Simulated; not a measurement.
# Zr2NF2 monolayer: phonons and vibrational spectra

Wanted: vibrations and spectra of Zr2NF2 monolayer; the cell is already relaxed. After the zone centre comes a 6×6×1 q mesh on a 12×12×1 k mesh.

Program: an electronic-structure code. Level of theory: DFT PBEsol, scalar-relativistic, plane waves, PAW. Results are calculated unless marked as measured.

## Step 1: The starting structure

The cell holds 5 atoms: 1 N, 2 Zr and 2 F. Its edges and angles: a = 3.256 Å, b = 3.256 Å, c = 33.200 Å, α = 90.0°, β = 90.0°, γ = 120.0°. Vacuum lies along c.

## Step 2: Linear response at the zone centre

The cell comes from relaxations at this level that are not shown. The zone centre comes first: it holds the modes that light can see, as far as symmetry allows. No field response is asked, since the mesh shows no gap.

Contents of input.yaml:

```yaml
crystal:
  lattice:
    - [3.2561673564, 0.0, 0.0]
    - [-1.6280836782, 2.8199236496, 0.0]
    - [0.0, 0.0, 33.2]
  atoms:
    - { symbol: "N", position: [0.0, 0.0, 0.3012048193] }
    - { symbol: Zr, position: [0.3333333333, 0.6666666667, 0.3360669235] }
    - { symbol: Zr, position: [0.6666666667, 0.3333333333, 0.2663427151] }
    - { symbol: F, position: [0.6666666667, 0.3333333333, 0.3755690057] }
    - { symbol: F, position: [0.3333333333, 0.6666666667, 0.2268406329] }
  periodic: [true, true, false]
kpoints:
  mp_grid: { grid: [12, 12, 1] }
hamiltonian:
  xc: pbesol
scf:
  occupations: { method: methfessel_paxton, width: 0.15 }
output:
  eigenvalues: true
phonons:
  method: dfpt
```

Run with:

```console
$ dft run input.yaml --threads 8 --pin off --max-ram 14336MiB --backend cpu --events-out ev --progress --plain --runs-dir out
```

Numbers of over 12 decimals in the logs are rounded to 6 here.

What it wrote:

```text
Warning: crystal.symmetry: narrowed to the stabiliser of the run's FFT grids — unitary ops 12 → 6. A phonons.method: dfpt run fills in the rows of the dynamical matrix that it does not solve by its symmetry operations, which is exact only for operations that map its FFT grids onto themselves: filled in by any other, the frequencies could depend on the order in which like atoms are typed, or, by more than the grids' own error, on where the crystal sits among the grids' points. Excluded: 6 operations. The run can therefore solve more perturbations, solve them on more k-points, or both, and cost more. [rest of the remark cut]
Engine: dft, aarch64-unknown-linux-gnu
Pseudopotentials: kind: paw
Pseudopotential: N, paw, valence charge 5, recommended cutoff 420 eV (normal), N.paw
Pseudopotential: Zr, paw, valence charge 12, recommended cutoff 420 eV (normal), Zr.paw
Pseudopotential: F, paw, valence charge 7, recommended cutoff 420 eV (normal), F.paw
Functional definition: PBEsol
  exchange = pbesol_x
  correlation = pbesol_c
Crystal: 5 atoms, lattice volume = 304.847 Å³
Basis set: ecut = 420 eV, 6063 PW (Γ), exchange–correlation on 48×48×450 points (8 copies of the dense FFT grid, shifted against one another)
Bands: 27, of which v1, the nominal top of the filled ones, is band 22 counted from 1 (21 counted from 0)
Symmetry: 12 space group operations
k-points: 43 of 144 (irreducible under 2 space group operations, time reversal used)
Non-local potential: N, projectors of the file, l = 0: 2, l = 1: 2, l = 2: 1
Non-local potential: Zr, projectors of the file, l = 0: 3, l = 1: 2, l = 2: 2, l = 3: 2
Non-local potential: F, projectors of the file, l = 0: 2, l = 1: 2, l = 2: 1
PAW form: soft (Blöchl's): semilocal exchange-correlation on the pseudo side does not see the compensation charge
PAW frozen core: N, regenerated for the run's functional, and the local potential with it (the file was generated under x = pbe(κ = 0.804, μ = 0.219515), c = pbe(β = 0.066725))
PAW frozen core: Zr, regenerated for the run's functional, and the local potential with it (the file was generated under x = pbe(κ = 0.804, μ = 0.219515), c = pbe(β = 0.066725))
PAW frozen core: F, regenerated for the run's functional, and the local potential with it (the file was generated under x = pbe(κ = 0.804, μ = 0.219515), c = pbe(β = 0.066725))
PAW one-centre angular grid: N, 110 points (default); XC on 64 Gauss nodes
PAW one-centre angular grid: Zr, 590 points (default); XC on 64 Gauss nodes
PAW one-centre angular grid: F, 110 points (default); XC on 64 Gauss nodes
Initial density: superposition of atomic densities (neutral atoms: chi_scale 0, normalization atom), corrected by the library's trained network
Initial wavefunctions: pseudopotential atomic-orbital guess
Functional: x = pbesol(κ = 0.804, μ = 0.123457), c = pbesol(β = 0.046)
SCF iter   1: F=—  HF=-10243.877212 eV  |F-HF|=—  |Δ(HF+E_count)|=         —  Δρ=5.34e-3  dr2=6.95e-2  ethr=1.77e-3  ⟨swp⟩=10.7  Hψ=8159  notcnv=0
preconditioner: auto → LDOS  [insulator: Δε(μ)=0.228 eV  Ē_g=9.216 eV  σ=0.150 eV  W_gap=0.63  n_scr=20 (ndim 8)  ℏωp=10.2 eV  f_vac=0.773  D(μ)=2.24/eV (n_scr^D=12)  ε∞_Penn≈2.2  β→1.0]
SCF iter   2: F=—  HF=-10243.868676 eV  |F-HF|=—  |Δ(HF+E_count)|=   8.54e-3  S|Δr|=    0.00e0  Δρ=3.67e-3  dr2=2.62e-2  ethr=1.62e-4  ⟨swp⟩=3.3  Hψ=2974  notcnv=0  defer=28
SCF iter   3: F=—  HF=-10243.862321 eV  |F-HF|=—  |Δ(HF+E_count)|=   6.36e-3  S|Δr|=    0.00e0  Δρ=3.77e-4  dr2=4.09e-4  ethr=6.09e-5  ⟨swp⟩=2.3  Hψ=1726  notcnv=0  defer=28
SCF iter   4: F=—  HF=-10243.862357 eV  |F-HF|=—  |Δ(HF+E_count)|=   3.61e-5  S|Δr|=    0.00e0  Δρ=9.24e-5  dr2=3.63e-5  ethr=9.52e-7  ⟨swp⟩=3.7  Hψ=2742  notcnv=0  defer=28
SCF iter   5: F=—  HF=-10243.862358 eV  |F-HF|=—  |Δ(HF+E_count)|=   7.45e-7  S|Δr|=    0.00e0  Δρ=2.70e-5  dr2=1.08e-6  ethr=8.43e-8  ⟨swp⟩=3.2  Hψ=2425  notcnv=0  defer=28
SCF iter   6: F=—  HF=-10243.862180 eV  |F-HF|=—  |Δ(HF+E_count)|=   1.78e-4  S|Δr|=    0.00e0  Δρ=7.62e-6  dr2=1.51e-7  ethr=2.52e-9  ⟨swp⟩=3.9  Hψ=2959  notcnv=0  defer=10
SCF iter   7: F=—  HF=-10243.862180 eV  |F-HF|=—  |Δ(HF+E_count)|=   3.34e-7  S|Δr|=    0.00e0  Δρ=2.09e-6  dr2=1.37e-8  ethr=3.52e-10  ⟨swp⟩=3.4  Hψ=2456  notcnv=0  defer=7
SCF iter   8: F=—  HF=-10243.862180 eV  |F-HF|=—  |Δ(HF+E_count)|=   3.88e-8  S|Δr|=    0.00e0  Δρ=5.94e-7  dr2=6.19e-10  ethr=3.19e-11  ⟨swp⟩=3.3  Hψ=2429  notcnv=0  defer=7
SCF iter   9: F=—  HF=-10243.862180 eV  |F-HF|=—  |Δ(HF+E_count)|=   3.19e-8  S|Δr|=    0.00e0  Δρ=8.56e-8  dr2=3.46e-11  ethr=1.44e-12  ⟨swp⟩=3.6  Hψ=2781  notcnv=0  defer=7
SCF iter  10: F=-10243.862180 eV  HF=-10243.862180 eV  |F-HF|=1.58e-10  |Δ(HF+E_count)|=  1.95e-10  S|Δr|=    0.00e0  Δρ=2.00e-8  dr2=1.37e-12  ethr=1.00e-12  ⟨swp⟩=19.2  Hψ=9446  notcnv=0
SCF 1 converged in 10 iterations: F = -10243.862180 eV  dr2 = 1.37e-12
  greatest PAW one-centre occupation: 0.996 electrons in one spin orbital (limit 2), on the Zr atom at site 2 (counted from 0), in its partial waves of l = 0
DFPT response loops at Γ: preconditioner auto → none (partly filled bands, converged f_vac=0.776); β = 0.50; Broyden in place of MSR1
SCF converged after 10 iterations
Stability not checked: this state was not tested for a lower state beside it, because cold or Methfessel-Paxton smearing, or corrected tetrahedra, fill the levels in a way that the test cannot read (fill_not_monotonic; see scf.lower_state_search)
Free energy (F): -10243.862180 eV
Harris-Foulkes:  -10243.862180 eV  (|F-HF|=1.58e-10)
Internal energy: -10243.857294 eV  (E = F + TS)
E sigma→0 (E₀):  -10243.860959 eV
Entropy (-TS):   -0.004886 eV (-0.977 meV/atom)
Fermi energy:    -3.495863 eV
--- Per-component energies (eV) ---
  E_band       = -950.382289
  E_kinetic    = 1218.473169
  E_local      = -117667.716326  (includes V_loc(G=0)·N_el)
  E_nonlocal   = 354.675779
  E_hartree    = 58060.963078
  E_xc         = -541.748350
  E_vxc        = -664.955479  (∫ρ·V_xc dr)
  E_paw        = -6309.334117  (= ΣΔE_a)
  E_vpaw       = -312.789605  (= ΣTr[D̂ρ^β])
  E_aug_tail   = 0.004175  (compensation charges beyond the density's cutoff)
  E_ewald      = 54640.380873
  E_core_change = 0.444425  (= ΣΔE_core)
  E_smearing   = -0.004886  (= −TS)
  E_closure    = 0.000000  (closes the sum)
  Σ components = -10243.862180   (vs F -10243.862180, Δ=0.00e0)
--- Band table (eV; the first three rows and the last of 43) ---
  k-point 0: bands = [... 18 lower, -8.9482, -8.9482, -4.0860, -4.0860, -3.2610, -2.3145, -2.2254, -1.1795, ... 1 higher]
  k-point 1: bands = [... 18 lower, -9.0741, -8.9724, -4.3593, -3.9398, -3.2748, -2.0517, -1.9941, -1.6575, ... 1 higher]
  k-point 2: bands = [... 18 lower, -9.2051, -9.0123, -4.9086, -3.5210, -3.2655, -1.9700, -1.7186, -1.3866, ... 1 higher]
  k-point 42: bands = [... 18 lower, -9.3371, -8.9787, -4.6131, -4.2640, -1.5862, -1.3288, -1.1335, -0.1520, ... 1 higher]
--- Phonons (Γ-DFPT): 10 representative perturbations + reference, on 43 of 144 k-points (Σ response iterations 49) ---
  ASR residual: 2.739e-5 → 0.000e0 eV/Å²; symmetrization residual: 9.397e-6 eV/Å²
  The last average, over the group as it would stand without the narrowing to the FFT grids, took up to 3.827e-6 eV/Å² of the zone centre's force constants
  ASR residual per site (eV/Å²): 1.20e-5 2.23e-5 2.66e-5 2.74e-5 1.56e-5
  Γ frequencies (cm⁻¹): 0.00 0.00 0.00 162.63 162.63 237.94 248.06 248.06 255.28 255.28 397.50 438.10 507.93 633.58 633.58
  non-analytic LO–TO correction: not included (Born effective charges unavailable; polar crystals: no LO–TO splitting at Γ)
```

Elapsed: 67 s, on 8 threads of Arm Neoverse V2, shared host; peak memory 1.7 GiB; 7.4 min of CPU time.

Reading the cycles: dr2 is the Hartree energy of the density residual (eV), the measure of convergence; HF is the Harris–Foulkes estimate of the energy, which meets the free energy F at convergence.

This step gave:

| Property | Result |
| --- | --- |
| gap on the k-mesh | 0 eV |
| sum-rule residual before enforcement | 2.74e-5 eV/Å² |
| point group | -3m |
| area per atom | 1.836 Å² |
| highest optical mode at the zone centre (no LO-TO term) | 633.6 cm⁻¹ |
| lowest optical zone-centre mode | 162.6 cm⁻¹ |

Patterns of degenerate modes are one choice out of their space. Modes at Γ, with each element's share of the kinetic energy:

```tsv
mode	frequency (cm⁻¹)	symmetry	N %	Zr %	F %
1	0.0	acoustic	6	78	16
2	0.0	acoustic	6	78	16
3	0.0	acoustic	6	78	16
4	162.6	Eg	0	77	23
5	162.6	Eg	0	77	23
6	237.9	A1g	0	64	36
7	248.1	Eg	0	23	77
8	248.1	Eg	0	23	77
9	255.3	Eu	1	15	84
10	255.3	Eu	1	15	84
11	397.5	A2u	9	11	80
12	438.1	A1g	0	36	64
13	507.9	A2u	85	12	3
14	633.6	Eu	93	7	0
15	633.6	Eu	93	7	0
```

Displacements in mode 4 (162.6 cm⁻¹), the largest set to 1:
```
N1   0.00  0.00  0.00
Zr2 -0.19 -0.85  0.00
Zr3  0.19  0.85  0.00
F4  -0.22 -1.00  0.00
F5   0.22  1.00  0.00
```

Displacements in mode 12 (438.1 cm⁻¹), the largest set to 1:
```
N1   0.00  0.00  0.00
Zr2  0.00  0.00  0.34
Zr3  0.00  0.00 -0.34
F4   0.00  0.00 -1.00
F5   0.00  0.00  1.00
```

Before it was imposed, the acoustic sum rule was missed by 2.7e-5 eV/Å². Small misses are needed for a sound result but don't prove that mesh and cutoff are converged. The lowest optical mode is real, 163 cm⁻¹.

## Step 3: Phonons on a q mesh

Stability and thermal properties need the whole zone. Linear response on a 6×6×1 q mesh gives force constants as far as a supercell of that size would.

Changes to input.yaml since step 2:

```diff
@@ -22 +22,10 @@
   method: dfpt
+  qmesh: [6, 6, 1]
+  temperatures: { t_max: 1000, t_step: 50 }
+  qpath:
+    path:
+      - [0.0, 0.0, 0.0]
+      - [0.5, 0.0, 0.0]
+      - [0.33333333, 0.33333333, 0.0]
+      - [0.0, 0.0, 0.0]
+    npoints: 10
```

What it wrote:

```text
[...]
Crystal: 5 atoms, lattice volume = 304.847 Å³
Basis set: ecut = 420 eV, 6063 PW (Γ), exchange–correlation on 48×48×450 points (8 copies of the dense FFT grid, shifted against one another)
Bands: 27, of which v1, the nominal top of the filled ones, is band 22 counted from 1 (21 counted from 0)
Symmetry: 12 space group operations
k-points: 19 of 144 (irreducible under 6 space group operations, time reversal used)
[...]
SCF iter   1: F=—  HF=-10243.877485 eV  |F-HF|=—  |Δ(HF+E_count)|=         —  Δρ=5.36e-3  dr2=6.99e-2  ethr=1.77e-3  ⟨swp⟩=10.7  Hψ=3592  notcnv=0
[...]
SCF iter  10: F=-10243.862180 eV  HF=-10243.862180 eV  |F-HF|=5.28e-11  |Δ(HF+E_count)|=  2.75e-10  S|Δr|=    0.00e0  Δρ=3.14e-8  dr2=2.45e-12  ethr=1.00e-12  ⟨swp⟩=18.9  Hψ=4326  notcnv=0
SCF 1 converged in 10 iterations: F = -10243.862180 eV  dr2 = 2.45e-12
[...]
phonons: the bands overlap, so this run is a metal and interpolates without the dipole-dipole term. If the crystal is really an insulator or semiconductor, its LO-TO splitting is missing
NSCF: frozen V_eff on 19 k-points
[...]
DFPT response loops at q = (0, 0, 0) (fractional): preconditioner auto → none (partly filled bands, converged f_vac=0.776); β = 0.50; Broyden in place of MSR1
[...]
SCF converged after 10 iterations
[...]
Free energy (F): -10243.862180 eV
[...]
Internal energy: -10243.857294 eV  (E = F + TS)
E sigma→0 (E₀):  -10243.860959 eV
Entropy (-TS):   -0.004886 eV (-0.977 meV/atom)
Fermi energy:    -3.495863 eV
[...]
--- Band table (eV; the first three rows and the last of 19) ---
  k-point 0: bands = [... 18 lower, -8.9482, -8.9482, -4.0860, -4.0860, -3.2610, -2.3145, -2.2254, -1.1795, ... 1 higher]
  k-point 1: bands = [... 18 lower, -9.0741, -8.9724, -4.3593, -3.9398, -3.2748, -2.0517, -1.9941, -1.6574, ... 1 higher]
  k-point 2: bands = [... 18 lower, -9.2051, -9.0123, -4.9086, -3.5210, -3.2655, -1.9700, -1.7186, -1.3866, ... 1 higher]
  k-point 18: bands = [... 18 lower, -9.3831, -8.9807, -3.6930, -3.5224, -3.5224, -1.2640, -0.6269, -0.6269, ... 1 higher]
--- Phonons (Γ-DFPT): 10 representative perturbations + reference (Σ response iterations 45) ---
  ASR residual: 5.352e-5 → 0.000e0 eV/Å²; symmetrization residual: 1.810e-6 eV/Å²
[...]
ASR residual per site (eV/Å²): 1.94e-5 3.27e-5 3.30e-5 5.35e-5 4.60e-5
[...]
--- Phonons (arbitrary-q DFPT): 7 irreducible q on the 6×6×1 mesh ---
  q = [0.0000, 0.0000, 0.0000] (star 1, of the zone-centre solve; hermiticity 1.42e-7, symmetrization 8.50e-14, taken by the last average 6.88e-8): -0.00 0.00 0.00 162.63 162.63 237.94 248.06 248.06 255.28 255.28 397.50 438.10 507.93 633.58 633.58
  q = [0.0000, 0.1667, 0.0000] (star 6, 15 solved perturbations on 78 of 144 k-point pairs; hermiticity 2.64e-7, symmetrization 6.20e-11, taken by the last average 2.51e-7): 41.07 67.63 108.52 161.77 164.60 226.88 253.05 253.69 256.88 262.69 385.51 393.65 509.46 625.84 630.04
[...]
q = [0.1667, 0.1667, 0.0000] (star 6, 10 solved perturbations in 1110 linear systems a pass and spin channel, the states on 144 of 144 k-point pairs; hermiticity 1.99e-7, symmetrization 2.70e-10, taken by the last average 2.21e-7): 90.43 110.47 148.42 168.52 179.63 225.65 248.80 248.92 250.21 275.64 365.58 371.14 506.37 610.75 632.61
[...]
sum rule: each row above includes the acoustic sum rule's correction from the zone centre's row sums; it moved no ω² by more than (0.88 cm⁻¹)²
  mesh force constants: q→R imaginary residual 2.21e-18; ASR residual 5.352e-5 → 0.000e0 eV/Å²; symmetrization residual 1.421e-14 eV/Å²
  interpolated dispersion: 31 rows × 15 modes
  density of states and harmonic sums: on the 24×24×1 q-mesh, interpolated from the force constants of a 6×6×1 supercell (no non-analytic term)
  largest difference from the sums on the solved wave vectors: F 2.31e-2 eV, S 2.80e-5 and C_V 4.94e-6 eV/K
  zero-point energy: 0.269783 eV/cell   skipped modes (ω ≤ 0): 5, of them read as no rigid motion or as one in doubt: 2 (2.083e-2 modes/cell left out, lowest -9.65 cm⁻¹)   left out of the sums: 1.74e-3 of the cell's modes: C_V's classical limit lies that fraction below 3 k_B per atom; for a crystal, a wire or a layer, F and S can be off by more, and a phonons.interpolated_qmesh denser along its periods is the remedy for the sampling
```

Wall time 14 min (8 threads); peak memory 3.1 GiB.

This step gave:

| Quantity | Value |
| --- | --- |
| sum-rule residual before enforcement | 5.35e-5 eV/Å² |
| lowest frequency on the path | -11.04 cm⁻¹ |
| highest frequency on the path or at a solved wavevector | 634.7 cm⁻¹ |
| lowest mode on the q mesh (acoustic modes at Γ apart) | 41.07 cm⁻¹ |

(Part 1 of 2 ends here.)

[Logs are printed without paths, hosts, clocks, repeated set-up lines and the standing remarks that a program may print on its own settings, such as how far it seeks lower states.]

[Hosts, paths, dates, database ids (printed as entryN), source tags and the programs' standing remarks are cut or masked in the printed files.]
